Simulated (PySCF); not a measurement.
Gas-phase reaction: 5 C2H6 ⇌ 2 C2H3 (vinyl) + 6 CH4

Energies from PySCF, thermal terms from the rigid-rotor harmonic-oscillator model, ideal gas at 1 bar. Table values come from the NASA 1993 polynomials. † marks an energy on the PBE0/def2-TZVP geometry and frequencies; other levels use their own. 6-31G* has spherical d functions here. Open shells (unrestricted): C2H3 (vinyl) (multiplicity 2); the rest are closed-shell singlets. B3LYP is the form with VWN-RPA correlation. The harmonic model lacks anharmonicity and excited electronic states, which grow with temperature; levels with a mode under 35 cm⁻¹ are left out. Internal rotation in C2H6 is treated as a harmonic vibration of one conformer, which makes the entropy rough. The table's entry may be an old estimate for C2H3 (vinyl) (not checked at source).

| level | ΔH°(298 K), kJ | minus table | ΔG°(2000 K), kJ |
|---|---|---|---|
| table | 571.1 | - | -317.6 |
| B3LYP/6-31G* | 571.8 | 0.7 | -317.9 |
| B3LYP/def2-TZVP† | 518.2 | -52.9 | -370.4 |
| PBE/def2-SVP | 608.6 | 37.5 | -281.7 |
| PBE0/def2-SVP† | 629.4 | 58.3 | -259.2 |
| r2SCAN/def2-TZVP† | 542.4 | -28.7 | -346.3 |
| LDA/def2-TZVP† | 704.8 | 133.7 | -183.8 |
| ωB97X-V/def2-TZVP† | 603.2 | 32.1 | -285.5 |
